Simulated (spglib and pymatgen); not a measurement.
## Ba3(CdAs2)2 structure problem

An unreduced description of a crystal follows.

```xyz
9
Lattice="-2.7881 0.0000 6.8299 8.6259 2.3170 0.0000 0.0000 4.6341 0.0000" Properties=species:S:1:pos:R:3 pbc="T T T"
As     4.6704     4.5866     1.9301
As    -0.1456     2.2696     5.2399
As     4.4227     2.2696     6.1695
As     0.6128     2.2696     2.8597
Ba     6.6211     2.2696     3.5153
Ba     1.6277     4.5866     0.6349
Ba     2.4721     4.5866     4.5843
Cd     4.6316     2.2696     0.4403
Cd     7.2496     4.5866     0.8296
```

**Question.** Determine the space group and list the independent atoms.

**Answer.** Monoclinic, point group 2/m, Pearson symbol mS18; the primitive cell holds 9 atoms. Sites, in one of the equivalent choices of origin:

Space group C2/m (No. 12); a = 17.2519 Å, b = 4.6341 Å, c = 7.3770 Å, α = 90.00°, β = 112.21°, γ = 90.00°

```csv
atom,site,symmetry,x,y,z
Ba,4i,m,0.1424,0.0000,0.5783
Ba,2a,2/m,0.0000,0.0000,0.0000
Cd,4i,m,0.3305,0.0000,0.0285
As,4i,m,0.2070,0.0000,0.1896
As,4i,m,0.4938,0.0000,0.3257
```

The structure is the DFT-relaxed one (GGA, GGA+U or r2SCAN) of Materials Project entry mp-1080464. (spglib and pymatgen; tolerance 0.01 Å.)
